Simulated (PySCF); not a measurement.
Gas-phase reaction: 2 InHCl2 + C4H8 (isobutene) → 2 InH2Cl + 2 CCl + C2H6

Energies from PySCF (xtb for GFN2), thermal terms from the rigid-rotor harmonic-oscillator model, ideal gas at 1 bar. † marks an energy on the PBE0/def2-TZVP geometry and frequencies; other levels use their own. MP2 freezes the core. Open shells (unrestricted): CCl (multiplicity 2, electronic degeneracy 4); the rest are closed-shell singlets. GFN2 has no spin-polarisation term. Spin-orbit splitting is ignored; it lowers the true energy and changes the entropy of CCl. B3LYP is the form with VWN-RPA correlation. In: scalar-relativistic def2 core potential, no spin-orbit coupling. InHCl2, InH2Cl: computed as isolated molecules; such fragments, hydroxides, amides, oligomers or adducts are transient or little studied in the gas. MP2 isn't extrapolated to the basis-set limit; its ΔH°(298 K) is 1257.0 kJ in def2-SVP and 1239.2 kJ in def2-TZVPP. The harmonic model lacks anharmonicity and excited electronic states, which grow with temperature; levels with a mode under 35 cm⁻¹ are left out. Internal rotation in C4H8 (isobutene), C2H6 is treated as a harmonic vibration of one conformer, which makes the entropy rough. Soft modes under 120 cm⁻¹ make the harmonic entropy rough for InHCl2.

ΔH° and ΔS° at 298 K: B3LYP/def2-TZVP† 1129 kJ, 313 J/K; BLYP/def2-TZVP† 1089 kJ, 313 J/K; GFN2-xTB 1283 kJ, 300 J/K; M06-2X/def2-TZVP† 1210 kJ, 313 J/K; MP2/def2-TZVPP† 1239 kJ, 313 J/K; PBE0/def2-QZVP† 1178 kJ, 313 J/K.

Q: With the heat capacities included, give log10 K (1 bar) at 600, 1000, 1600, 1800, 2500 K from B3LYP/def2-TZVP†, BLYP/def2-TZVP†, GFN2-xTB, M06-2X/def2-TZVP†, MP2/def2-TZVPP†, PBE0/def2-QZVP†.

A: 
```tsv
T (K)	B3LYP/def2-TZVP†	BLYP/def2-TZVP†	GFN2-xTB	M06-2X/def2-TZVP†	MP2/def2-TZVPP†	PBE0/def2-QZVP†
600	-81.9	-78.4	-96.0	-89.0	-91.5	-86.2
1000	-42.6	-40.5	-51.4	-46.9	-48.4	-45.2
1600	-20.6	-19.3	-26.4	-23.3	-24.3	-22.2
1800	-16.6	-15.4	-21.8	-19.0	-19.8	-18.0
2500	-7.6	-6.8	-11.5	-9.3	-9.9	-8.6
```
